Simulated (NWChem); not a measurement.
System: CH$_{5}$NOSi$_{2}$; SMILES N#CO[SiH2][SiH3]

```xyz
10

N      1.1008    -2.6199    -0.1973
C      0.2214    -1.9221     0.1208
O     -0.7571    -1.1716     0.5023
Si    -1.0530     0.4077    -0.1449
Si     0.8415     1.7917     0.0408
H     -1.4931     0.2326    -1.5534
H     -2.1925     0.8674     0.6817
H      1.2905     1.8540     1.4557
H      1.9441     1.3009    -0.8231
H      0.4274     3.1504    -0.4059
```
Atoms are numbered in this order, from 1.

Computed with NWChem. Pople sets run with spherical d functions. Coordinates come from a B3LYP/6-31G* (spherical d) optimisation. Level: B3LYP/6-31G* with SMD (1 M gas to 1 M solution), gas-phase geometry. Reactions with the solvent are ignored.

For solvent water:

| Quantity | Value |
|---|---|
| solvation free energy (kcal/mol) | 0.0 |
| cavity-dispersion-structure term (kcal/mol) | 6.4 |
| dipole in solution (D) | 5.71 |

Task: Estimate the same quantities for solvent toluene.

Result: solvation free energy (kcal/mol): -1.9
cavity-dispersion-structure term (kcal/mol): 1.4
dipole in solution (D): 5.20
